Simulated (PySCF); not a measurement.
Gas-phase reaction: 2 (CH3)2Si + SiH3 + SiH → 4 CH3SiH

Energies from PySCF, thermal terms from the rigid-rotor harmonic-oscillator model, ideal gas at 1 bar. † marks an energy on the PBE0/def2-TZVP geometry and frequencies; other levels use their own. MP2 and CCSD(T) freeze the core. 6-31G* has spherical d functions here. Open shells (unrestricted): SiH3 (multiplicity 2), SiH (multiplicity 2); the rest are closed-shell singlets. Spin-orbit splitting is ignored; it lowers the true energy and changes the entropy of SiH. (CH3)2Si, CH3SiH: computed as isolated molecules; such fragments, hydroxides, amides, oligomers or adducts are transient or little studied in the gas. MP2 isn't extrapolated to the basis-set limit. CCSD(T) isn't extrapolated to the basis-set limit. Warning, large T1 diagnostic: SiH (CCSD(T)/def2-TZVPP†).

HF/6-31G* gives ΔH°(298 K) = 40 kJ.

Task: What do PBE0/def2-TZVP, MP2/def2-SVP†, CCSD(T)/def2-TZVPP† give?

Result: PBE0/def2-TZVP: -2 kJ; MP2/def2-SVP†: 3 kJ; CCSD(T)/def2-TZVPP†: -19 kJ. For scale, ΔH°(298 K) is 40 kJ at this level, -37 kJ at ωB97M-V/def2-TZVP†, and runs from -88 to 47 kJ over the 20 levels computed († marks an energy on the PBE0/def2-TZVP geometry).
